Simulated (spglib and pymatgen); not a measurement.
```cif
data_F2Sb2Se4Sr2
_chemical_formula_sum 'Sr2 Sb2 Se4 F2'
_space_group_name_H-M_alt 'P4/nmm :1'
_space_group_IT_number 129
_space_group_name_Hall 'P 4ab 2ab -1ab'
_cell_length_a 4.12400
_cell_length_b 4.12400
_cell_length_c 14.75743
_cell_angle_alpha 90.000
_cell_angle_beta 90.000
_cell_angle_gamma 90.000
loop_
_space_group_symop_operation_xyz
  'x, y, z'
  '-y+1/2, x+1/2, z'
  '-x, -y, z'
  'y+1/2, -x+1/2, z'
  'x+1/2, -y+1/2, -z'
  '-y, -x, -z'
  '-x+1/2, y+1/2, -z'
  'y, x, -z'
  '-x+1/2, -y+1/2, -z'
  'y, -x, -z'
  'x+1/2, y+1/2, -z'
  '-y, x, -z'
  '-x, y, z'
  'y+1/2, x+1/2, z'
  'x, -y, z'
  '-y+1/2, -x+1/2, z'
loop_
_atom_site_label
_atom_site_type_symbol
_atom_site_symmetry_multiplicity
_atom_site_Wyckoff_symbol
_atom_site_fract_x
_atom_site_fract_y
_atom_site_fract_z
_atom_site_occupancy
Sr1 Sr 2 c 0.00000 0.50000 0.40170 1
Sb1 Sb 2 c 0.50000 0.00000 0.13709 1
Se1 Se 2 c 0.50000 0.00000 0.31028 1
Se2 Se 2 c 0.00000 0.50000 0.11263 1
F1 F 2 b 0.50000 0.50000 0.50000 1
```

Q: Compute the powder pattern for Cu Kα radiation (λ = 1.54184 Å).

A: Simulated powder pattern, Cu Kα, λ = 1.54184 Å (kinematic, ideal powder, no thermal factors, no anomalous dispersion; the 30 strongest lines at most, above 1 %, up to 2θ = 90°):

| 2θ (°) | d (Å) | I/Imax (%) | hkl |
|---|---|---|---|
| 18.03 | 4.919 | 7.2 | (003) |
| 22.38 | 3.972 | 15 | (101) |
| 24.12 | 3.689 | 42 | (004) |
| 24.73 | 3.600 | 13 | (102) |
| 28.24 | 3.160 | 31 | (103) |
| 30.28 | 2.951 | 7.1 | (005) |
| 30.66 | 2.916 | 100 | (110) |
| 31.27 | 2.861 | 5.3 | (111) |
| 32.56 | 2.750 | 7.7 | (104) |
| 37.47 | 2.400 | 12 | (105) |
| 39.39 | 2.288 | 63 | (114) |
| 42.81 | 2.112 | 14 | (106) |
| 42.90 | 2.108 | 5.7 | (007) |
| 43.91 | 2.062 | 45 | (200) |
| 48.50 | 1.877 | 18 | (107) |
| 50.72 | 1.800 | 22 | (204) |
| 53.03 | 1.727 | 10 | (213) |
| 53.65 | 1.708 | 17 | (117) |
| 54.27 | 1.690 | 5.1 | (205) |
| 59.06 | 1.564 | 6.1 | (215) |
| 63.00 | 1.476 | 8.6 | (216) |
| 63.06 | 1.474 | 7.4 | (207) |
| 63.84 | 1.458 | 14 | (220) |
| 67.47 | 1.388 | 13 | (217) |
| 69.29 | 1.356 | 8.8 | (224) |
| 72.48 | 1.304 | 17 | (310) |
| 77.66 | 1.230 | 16 | (314) |
| 78.47 | 1.219 | 6.5 | (1 1 11) |
| 86.56 | 1.125 | 6.5 | (2 0 11) |
| 88.07 | 1.109 | 8.1 | (317) |

The structure is the DFT-relaxed one (GGA, GGA+U or r2SCAN) of Materials Project entry mp-556194. (spglib and pymatgen; tolerance 0.01 Å.)
